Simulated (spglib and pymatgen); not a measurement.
Space group R-3m, hexagonal axes (No. 166); a = 3.5883 Å, b = 3.5883 Å, c = 42.9646 Å, α = 90.00°, β = 90.00°, γ = 120.00°

```
atom  site  symmetry       x       y       z
----  ----  --------  ------  ------  ------
Bi      3a       -3m  0.0000  0.0000  0.0000
Pb      6c        3m  0.0000  0.0000  0.3997
Pb      6c        3m  0.0000  0.0000  0.1999
```

Q: Describe the stacking of atomic layers parallel to (110) and the surface mesh of an ideal cut.

A: Surface mesh 6.215 Å × 14.471 Å, angle 98.2°, area 89.01 Å². The stacking repeats (up to a lateral shift) every 1.794 Å. Layers (atoms within 0.1 Å grouped), per mesh:

```json
[
 {"layer": "1", "height (Å)": "0.00", "atoms": "Bi Pb4", "gap to next (Å)": "1.79"}
]
```

Coordinates from mp-1227459 of the Materials Project (computed, not measured). By spglib and pymatgen, symprec 0.01 Å.
